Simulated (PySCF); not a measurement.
Gas-phase reaction: Ga₂F₆ + O → Ga₂O + 6 F

Computed with PySCF and rigid-rotor harmonic-oscillator thermochemistry at 1 bar. † marks an energy on the PBE0/def2-TZVP geometry and frequencies. CCSD(T) freezes the core. Open shells (unrestricted): O (multiplicity 3), F (multiplicity 2); the rest are closed-shell singlets. Spin-orbit splitting is ignored; it lowers the true energy and changes the entropy of O, F. B3LYP is the form with VWN-RPA correlation. Ga: all electrons, no relativistic terms. Ga₂F₆: computed as isolated molecules; such fragments, hydroxides, amides, oligomers or adducts are transient or little studied in the gas. CCSD(T) isn't extrapolated to the basis-set limit.

PBE0/def2-SVP† gives ΔH°(298 K) = 2056 kJ.

Q: What do B3LYP/def2-TZVP†, BLYP/def2-TZVP†, CCSD(T)/def2-SVP† give?

A: B3LYP/def2-TZVP†: 1980 kJ; BLYP/def2-TZVP†: 1987 kJ; CCSD(T)/def2-SVP†: 2028 kJ. For scale, ΔH°(298 K) is 2056 kJ at this level, 2055 kJ at ωB97M-V/def2-TZVP†, and runs from 1543 to 2448 kJ over the 17 levels computed.
